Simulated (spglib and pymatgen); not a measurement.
```cif
data_C8Mn32Mo8Si8
_chemical_formula_sum 'Mn32 Si8 Mo8 C8'
_space_group_name_H-M_alt 'Cmc21'
_space_group_IT_number 36
_space_group_name_Hall 'C 2c -2'
_cell_length_a 10.18781
_cell_length_b 8.07848
_cell_length_c 7.63658
_cell_angle_alpha 90.000
_cell_angle_beta 90.000
_cell_angle_gamma 90.000
loop_
_atom_site_label
_atom_site_type_symbol
_atom_site_symmetry_multiplicity
_atom_site_Wyckoff_symbol
_atom_site_fract_x
_atom_site_fract_y
_atom_site_fract_z
_atom_site_occupancy
Mn1 Mn 8 b 0.37750 0.32450 0.16400 1
Mn2 Mn 8 b 0.12510 0.00300 0.41700 1
Mn3 Mn 4 a 0.00000 0.55140 0.15830 1
Mn4 Mn 4 a 0.00000 0.12080 0.17060 1
Mn5 Mn 8 b 0.14790 0.33760 0.35200 1
Si1 Si 8 b 0.25240 0.08280 0.16840 1
Mo1 Mo 8 b 0.35260 0.16190 0.47950 1
C1 C 4 a 0.00000 0.18060 0.87190 1
C2 C 4 a 0.00000 0.19630 0.45460 1
```

### Question
Decompose the zone-centre vibrations into irreducible representations and say which are IR or Raman active.

### Answer
Point group mm2, 28 atoms in the primitive cell, 84 modes. Γ = 23A1 + 19A2 + 19B1 + 23B2. Acoustic: A1 + B1 + B2. IR active: 22A1 + 18B1 + 22B2. Raman active: 22A1 + 19A2 + 18B1 + 22B2. Silent: none. (Labels as in phonopy's character tables, standard setting.)…

Coordinates from mp-1222006 of the Materials Project (computed, not measured). Analysis: spglib and pymatgen, 0.01 Å.
